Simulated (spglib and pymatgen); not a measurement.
Space group C2 (No. 5); a = 12.4746 Å, b = 7.2566 Å, c = 7.2174 Å, α = γ = 90.00°, β = 124.91°

| atom | site | symmetry | x | y | z |
|---|---|---|---|---|---|
| K | 4c | 1 | 0.3595 | 0.4667 | 0.6123 |
| Ti | 2a | 2 | 0.0000 | 0.4973 | 0.0000 |
| Te | 4c | 1 | 0.2498 | 0.7489 | 0.0007 |
| Te | 2b | 2 | 0.5000 | 0.9984 | 0.5000 |
| O | 4c | 1 | 0.3266 | 0.4993 | 0.0733 |
| O | 4c | 1 | 0.0667 | 0.5015 | 0.3206 |
| O | 4c | 1 | 0.1280 | 0.3075 | 0.0678 |
| O | 4c | 1 | 0.3736 | 0.1987 | 0.3260 |
| O | 4c | 1 | 0.1268 | 0.6930 | 0.0667 |
| O | 4c | 1 | 0.1277 | 0.3006 | 0.6732 |

Q: Expand the sites to the full conventional cell.

A: 36 atoms, in fractional coordinates:

```
atom       x       y       z
----  ------  ------  ------
K     0.1405  0.9667  0.3877
K     0.3595  0.4667  0.6123
K     0.6405  0.4667  0.3877
K     0.8595  0.9667  0.6123
Ti    0.0000  0.4973  0.0000
Ti    0.5000  0.9973  0.0000
Te    0.2498  0.7489  0.0007
Te    0.2502  0.2489  0.9993
Te    0.7498  0.2489  0.0007
Te    0.7502  0.7489  0.9993
Te    0.0000  0.4984  0.5000
Te    0.5000  0.9984  0.5000
O     0.1734  0.9993  0.9267
O     0.3266  0.4993  0.0733
O     0.6734  0.4993  0.9267
O     0.8266  0.9993  0.0733
O     0.0667  0.5015  0.3206
O     0.4333  0.0015  0.6794
O     0.5667  0.0015  0.3206
O     0.9333  0.5015  0.6794
O     0.1280  0.3075  0.0678
O     0.3720  0.8075  0.9322
O     0.6280  0.8075  0.0678
O     0.8720  0.3075  0.9322
O     0.1264  0.6987  0.6740
O     0.3736  0.1987  0.3260
O     0.6264  0.1987  0.6740
O     0.8736  0.6987  0.3260
O     0.1268  0.6930  0.0667
O     0.3732  0.1930  0.9333
O     0.6268  0.1930  0.0667
O     0.8732  0.6930  0.9333
O     0.1277  0.3006  0.6732
O     0.3723  0.8006  0.3268
O     0.6277  0.8006  0.6732
O     0.8723  0.3006  0.3268
```

Structure: Materials Project mp-1223905, relaxed with DFT. Analysis: spglib and pymatgen, 0.01 Å.
